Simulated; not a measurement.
**PbSe in P6₃/mmc**

Space group P6₃/mmc (No. 194); a = b = 4.307 Å, c = 7.587 Å, α = β = 90.00°, γ = 120.00°

```csv
atom,site,symmetry,x,y,z
Pb,2a,-3m.,0.0000,0.0000,0.0000
Se,2c,-6m2,0.3333,0.6667,0.2500
```

Q: What layers does a cut along (110) meet, and what is the surface unit cell?

A: Surface mesh 7.461 Å × 7.587 Å, angle 90.0°, area 56.60 Å². The stacking repeats (up to a lateral shift) every 2.154 Å. Layers (atoms within 0.1 Å grouped), per mesh:

| layer | height (Å) | atoms | gap to next (Å) |
|---|---|---|---|
| 1 | 0.00 | Pb2 Se2 | 2.15 |

Cell and atoms are relaxed ones (PBE, not spin-polarised, no dispersion term). These elements were put into this structure type; it need not be a real phase. Analysis: spglib and pymatgen, 0.01 Å.
